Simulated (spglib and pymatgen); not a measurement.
# La$_{2}$Te$_{5}$: a form to analyse

An unreduced description of a crystal follows.

```yaml
crystal:
  lattice:
    - [-1.83270, -3.92018, -1.16845]
    - [-3.42226, -2.05917, -4.91898]
    - [19.99849, -3.71150, -10.31750]
  atoms:
    - { symbol: La, position: [0.68005, 0.42832, 0.73580] }
    - { symbol: La, position: [0.77490, 0.92832, 0.92550] }
    - { symbol: La, position: [0.88916, 0.42832, 0.15402] }
    - { symbol: La, position: [0.98401, 0.92832, 0.34372] }
    - { symbol: Te, position: [0.70129, 0.92832, 0.77828] }
    - { symbol: Te, position: [0.75556, 0.42832, 0.88682] }
    - { symbol: Te, position: [0.54014, 0.92832, 0.45598] }
    - { symbol: Te, position: [0.33199, 0.92832, 0.03968] }
    - { symbol: Te, position: [0.33207, 0.42832, 0.03984] }
    - { symbol: Te, position: [0.12392, 0.42832, 0.62354] }
    - { symbol: Te, position: [0.12341, 0.92832, 0.62252] }
    - { symbol: Te, position: [0.54065, 0.42832, 0.45700] }
    - { symbol: Te, position: [0.90850, 0.92832, 0.19270] }
    - { symbol: Te, position: [0.96277, 0.42832, 0.30124] }
```

Q: Determine the space group and list the independent atoms.

A: Orthorhombic, point group mmm, Pearson symbol oS28; the primitive cell holds 14 atoms. Sites, in one of the equivalent choices of origin:

Space group Cmcm (No. 63); a = 4.482 Å, b = 45.394 Å, c = 4.478 Å, α = β = γ = 90.00°

| atom | site | symmetry | x | y | z |
|---|---|---|---|---|---|
| La | 4c | m2m | 0.0000 | 0.0980 | 0.7500 |
| La | 4c | m2m | 0.0000 | 0.6929 | 0.2500 |
| Te | 4c | m2m | 0.0000 | 0.0414 | 0.2500 |
| Te | 4c | m2m | 0.0000 | 0.4581 | 0.2500 |
| Te | 4c | m2m | 0.0000 | 0.2500 | 0.2500 |
| Te | 4c | m2m | 0.0000 | 0.1735 | 0.7500 |
| Te | 4c | m2m | 0.0000 | 0.6193 | 0.2500 |

Structure: Materials Project mp-1104212, relaxed with DFT. Analysis: spglib and pymatgen, 0.01 Å.
